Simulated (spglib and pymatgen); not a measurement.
Given:

```cif
data_Bi4K8Rb4Se12
_chemical_formula_sum 'K8 Rb4 Bi4 Se12'
_space_group_name_H-M_alt 'P 1'
_space_group_IT_number 1
_cell_length_a 10.09221
_cell_length_b 10.09221
_cell_length_c 10.09221
_cell_angle_alpha 90.000
_cell_angle_beta 90.000
_cell_angle_gamma 90.000
loop_
_space_group_symop_operation_xyz
  'x, y, z'
loop_
_atom_site_label
_atom_site_type_symbol
_atom_site_fract_x
_atom_site_fract_y
_atom_site_fract_z
_atom_site_occupancy
K1 K 0.18074 0.68074 0.81926 1
K2 K 0.31926 0.31926 0.31926 1
K3 K 0.68074 0.81926 0.18074 1
K4 K 0.81926 0.18074 0.68074 1
K5 K 0.68648 0.18648 0.31352 1
K6 K 0.81352 0.81352 0.81352 1
K7 K 0.18648 0.31352 0.68648 1
K8 K 0.31352 0.68648 0.18648 1
Rb1 Rb 0.92823 0.42823 0.07177 1
Rb2 Rb 0.57177 0.57177 0.57177 1
Rb3 Rb 0.42823 0.07177 0.92823 1
Rb4 Rb 0.07177 0.92823 0.42823 1
Bi1 Bi 0.46810 0.96810 0.53190 1
Bi2 Bi 0.03190 0.03190 0.03190 1
Bi3 Bi 0.96810 0.53190 0.46810 1
Bi4 Bi 0.53190 0.46810 0.96810 1
Se1 Se 0.00277 0.77683 0.10576 1
Se2 Se 0.49723 0.22317 0.60576 1
Se3 Se 0.50277 0.72317 0.89424 1
Se4 Se 0.99723 0.27683 0.39424 1
Se5 Se 0.10576 0.00277 0.77683 1
Se6 Se 0.60576 0.49723 0.22317 1
Se7 Se 0.89424 0.50277 0.72317 1
Se8 Se 0.39424 0.99723 0.27683 1
Se9 Se 0.77683 0.10576 0.00277 1
Se10 Se 0.22317 0.60576 0.49723 1
Se11 Se 0.72317 0.89424 0.50277 1
Se12 Se 0.27683 0.39424 0.99723 1
```

Find the space group, the conventional cell and the occupied Wyckoff positions.

Cubic, point group 23, Pearson symbol cP28; the primitive cell holds 28 atoms. Sites, in one of the equivalent choices of origin:

Space group P2₁3 (No. 198); a = b = c = 10.092 Å, α = β = γ = 90.00°

| atom | site | symmetry | x | y | z |
|---|---|---|---|---|---|
| K | 4a | .3. | 0.3193 | 0.3193 | 0.3193 |
| K | 4a | .3. | 0.8135 | 0.8135 | 0.8135 |
| Rb | 4a | .3. | 0.5718 | 0.5718 | 0.5718 |
| Bi | 4a | .3. | 0.0319 | 0.0319 | 0.0319 |
| Se | 12b | 1 | 0.0028 | 0.7768 | 0.1058 |

Coordinates from mp-621964 of the Materials Project (computed, not measured). By spglib and pymatgen, symprec 0.01 Å.
